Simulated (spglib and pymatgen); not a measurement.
K3InP2 in Ibam

Space group Ibam (No. 72); a = 7.6769 Å, b = 14.5222 Å, c = 6.7998 Å, α = 90.00°, β = 90.00°, γ = 90.00°

| atom | site | symmetry | x | y | z |
|---|---|---|---|---|---|
| K | 8j | ..m | 0.2002 | 0.1841 | 0.0000 |
| K | 4b | 222 | 0.0000 | 0.5000 | 0.2500 |
| In | 4a | 222 | 0.0000 | 0.0000 | 0.2500 |
| P | 8j | ..m | 0.3106 | 0.4032 | 0.0000 |

Question: Generate every atomic position in the conventional cell.

Answer: 24 atoms, in fractional coordinates:

| atom | x | y | z |
|---|---|---|---|
| K | 0.2002 | 0.1841 | 0.0000 |
| K | 0.2002 | 0.8159 | 0.5000 |
| K | 0.2998 | 0.3159 | 0.5000 |
| K | 0.2998 | 0.6841 | 0.0000 |
| K | 0.7002 | 0.3159 | 0.0000 |
| K | 0.7002 | 0.6841 | 0.5000 |
| K | 0.7998 | 0.1841 | 0.5000 |
| K | 0.7998 | 0.8159 | 0.0000 |
| K | 0.0000 | 0.5000 | 0.2500 |
| K | 0.0000 | 0.5000 | 0.7500 |
| K | 0.5000 | 0.0000 | 0.2500 |
| K | 0.5000 | 0.0000 | 0.7500 |
| In | 0.0000 | 0.0000 | 0.2500 |
| In | 0.0000 | 0.0000 | 0.7500 |
| In | 0.5000 | 0.5000 | 0.2500 |
| In | 0.5000 | 0.5000 | 0.7500 |
| P | 0.1894 | 0.0968 | 0.5000 |
| P | 0.1894 | 0.9032 | 0.0000 |
| P | 0.3106 | 0.4032 | 0.0000 |
| P | 0.3106 | 0.5968 | 0.5000 |
| P | 0.6894 | 0.4032 | 0.5000 |
| P | 0.6894 | 0.5968 | 0.0000 |
| P | 0.8106 | 0.0968 | 0.0000 |
| P | 0.8106 | 0.9032 | 0.5000 |

Coordinates from mp-20256 of the Materials Project (computed, not measured). (spglib and pymatgen; tolerance 0.01 Å.)
